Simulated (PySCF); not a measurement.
Gas-phase reaction: 3 HOBr = 3 HBr + O3

Computed with PySCF and rigid-rotor harmonic-oscillator thermochemistry at 1 bar. † marks an energy on the PBE0/def2-TZVP geometry and frequencies; other levels use their own. 6-31G* has spherical d functions here. All species are closed-shell singlets. B3LYP is the form with VWN-RPA correlation. Br: all electrons, no relativistic terms. Strong static correlation: O3.

ωB97M-V/def2-TZVP† gives ΔH°(298 K) = 245 kJ.

What do HF/def2-TZVP†, PBE/def2-TZVP†, B3LYP/6-31G* give?

HF/def2-TZVP†: 322 kJ; PBE/def2-TZVP†: 175 kJ; B3LYP/6-31G*: 174 kJ. For scale, ΔH°(298 K) is 245 kJ at this level, 230 kJ at ωB97X-V/def2-TZVP†, and runs from 108 to 338 kJ over the 20 levels computed.
